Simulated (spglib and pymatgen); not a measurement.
**HoAsPd: a form to analyse**

This cell was written in a non-standard basis with a shifted origin.

```cif
data_As4Ho4Pd4
_chemical_formula_sum 'As4 Ho4 Pd4'
_space_group_name_H-M_alt 'P 1'
_space_group_IT_number 1
_cell_length_a 11.33478
_cell_length_b 10.56922
_cell_length_c 7.02837
_cell_angle_alpha 48.319
_cell_angle_beta 128.321
_cell_angle_gamma 83.813
loop_
_space_group_symop_operation_xyz
  'x, y, z'
loop_
_atom_site_label
_atom_site_type_symbol
_atom_site_fract_x
_atom_site_fract_y
_atom_site_fract_z
_atom_site_occupancy
As1 As 0.53879 0.05758 0.64445 1
As2 As 0.03879 0.05758 0.13661 1
As3 As 0.53879 0.79790 0.40413 1
As4 As 0.03879 0.79790 0.89629 1
Ho1 Ho 0.03879 0.37025 0.60983 1
Ho2 Ho 0.53879 0.37025 0.54589 1
Ho3 Ho 0.03879 0.48523 0.99485 1
Ho4 Ho 0.53879 0.48523 0.93091 1
Pd1 Pd 0.53879 0.74096 0.06447 1
Pd2 Pd 0.03879 0.11452 0.47627 1
Pd3 Pd 0.03879 0.74096 0.34983 1
Pd4 Pd 0.53879 0.11452 0.19091 1
```

### Question
Reduce this cell to its standard setting and name the space group.

### Answer
Orthorhombic, point group mmm, Pearson symbol oP12; the primitive cell holds 12 atoms. Sites, in one of the equivalent choices of origin:

Space group Pnma (No. 62); a = 7.028 Å, b = 4.095 Å, c = 7.894 Å, α = 90.00°, β = 90.00°, γ = 90.00°

```json
[
 {"atom": "Ho", "site": "4c", "symmetry": ".m.", "x": "0.0320", "y": "0.2500", "z": "0.1925"},
 {"atom": "As", "site": "4c", "symmetry": ".m.", "x": "0.2461", "y": "0.2500", "z": "0.8798"},
 {"atom": "Pd", "site": "4c", "symmetry": ".m.", "x": "0.1427", "y": "0.2500", "z": "0.5632"}
]
```

Coordinates from mp-8952 of the Materials Project (computed, not measured). Worked out with spglib and pymatgen to 0.01 Å.
